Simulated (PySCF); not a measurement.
Gas-phase reaction: HBNH + B = 2 BH + N

Method: PySCF energies (xtb for GFN2) plus ideal-gas RRHO corrections (1 bar). † marks an energy on the PBE0/def2-TZVP geometry and frequencies; other levels use their own. MP2 and CCSD(T) freeze the core. Open shells (unrestricted): B (multiplicity 2), N (multiplicity 4); the rest are closed-shell singlets. GFN2 has no spin-polarisation term. Spin-orbit splitting is ignored; it lowers the true energy and changes the entropy of B. HBNH: computed as isolated molecules; such fragments, hydroxides, amides, oligomers or adducts are transient or little studied in the gas. MP2 isn't extrapolated to the basis-set limit. CCSD(T) isn't extrapolated to the basis-set limit.

```tsv
level	ΔH°(298 K), kJ
CCSD(T)/def2-SVP†	?
CCSD(T)/def2-TZVPP†	701
GFN2-xTB	?
M06-2X/def2-TZVP†	750
MP2/def2-SVP†	752
MP2/def2-TZVPP†	767
PBE0/def2-QZVP†	?
LDA/def2-TZVP†	?
```

Question: What belongs in the gaps?

Answer: 
- CCSD(T)/def2-SVP†, ΔH°(298 K), kJ: 687
- GFN2-xTB, ΔH°(298 K), kJ: 1000
- PBE0/def2-QZVP†, ΔH°(298 K), kJ: 779
- LDA/def2-TZVP†, ΔH°(298 K), kJ: 915
